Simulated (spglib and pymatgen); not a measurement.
Simulated powder pattern, Fe Kα, λ = 1.93735 Å (kinematic, ideal powder, no thermal factors, no anomalous dispersion; the 14 strongest lines at most, above 1 %, up to 2θ = 90°):

```csv
2θ (°),I/Imax (%)
16.39,13
32.00,42
39.94,100
40.73,11
54.19,20
54.30,9.8
64.36,7.9
68.67,12
71.89,24
71.99,18
83.30,14
87.79,11
87.97,11
88.49,11
```

Problem. Which structure gives this pattern?
(A) MgH2O2, C2 (No. 5), a = 5.5154 Å, b = 3.1702 Å, c = 4.8903 Å, α = γ = 90.00°, β = 94.95°
(B) MgV2O6, Pbcn (No. 60), a = 13.5919 Å, b = 5.5675 Å, c = 4.8055 Å, α = β = γ = 90.00°
(C) V2(OF)3, P1 (No. 1), a = 5.1853 Å, b = 5.2495 Å, c = 5.3488 Å, α = 60.81°, β = 89.77°, γ = 60.57°
(D) VOF2, C2/c (No. 15), a = 8.8718 Å, b = 5.4286 Å, c = 5.4373 Å, α = γ = 90.00°, β = 125.80°

Solution. B, MgV2O6, Pbcn (No. 60), a = 13.5919 Å, b = 5.5675 Å, c = 4.8055 Å, α = β = γ = 90.00°

Other candidates: V2(OF)3, DFT-relaxed, Materials Project mp-754270; VOF2, DFT-relaxed, Materials Project mp-759163; MgH2O2, DFT-relaxed, Materials Project mp-626143.

Structure: Materials Project mp-1196870, relaxed with DFT. Worked out with spglib and pymatgen to 0.01 Å.
